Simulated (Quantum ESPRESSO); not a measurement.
```
Cs2LiCl6Sb
1.0
    0.00000     5.27889     5.43886
    5.27889     0.00000     5.43886
    5.27889     5.27889     0.00000
Cs Li Sb Cl
2 1 1 6
Direct
  0.75000   0.75000   0.75000
  0.25000   0.25000   0.25000
  0.50000   0.50000   0.50000
  0.00000   0.00000   0.00000
  0.74679   0.25321   0.25321
  0.25321   0.74679   0.74679
  0.25321   0.74679   0.25321
  0.74679   0.25321   0.74679
  0.24633   0.24633   0.75367
  0.75367   0.75367   0.24633
```
The cell was made here from a computed Materials Project entry: strained by +2 % along the cube axis and by -1 % across it, atoms relaxed (PBE without dispersion, pw.x of a modified build of Quantum ESPRESSO, symmetry kept). The parent is Cs2LiSbCl6 in Fm-3m; whether this form has been observed was not checked. Stability against distortions was not tested.

A lattice sum over point charges, one formal value an element (Cs +1, Li +1, Sb +3, Cl -1), with no Sternheimer factor, costs far less than a self-consistent run. Taken along the main axis of each site's self-consistent tensor, it gives:

```
site                    V along that axis, point charges (a.u.)
----------------------  ---------------------------------------
Sb (atom 4)                                               0.000
Cl1 (atoms 5, 6, 7, 8)                                    0.043
Cl2 (atoms 9, 10)                                         0.039
```

**Question.** How do the values of the PAW reconstruction of the field gradient on a scalar-relativistic PBE ground state (Quantum ESPRESSO, JTH datasets) compare?

**Answer.** 
```
site  Vzz, PAW (a.u.)  PAW over point charges
----  ---------------  ----------------------
Sb             -0.060                       –
Cl1             1.206                      28
Cl2             1.179                      30
```
  Cores are frozen. Against all-electron runs on small test molecules, this scheme's |Vzz| missed by −3 to −9 % on Cl. Sb had no test against all-electron runs. Spin–orbit coupling is left out, a limit on Sb.
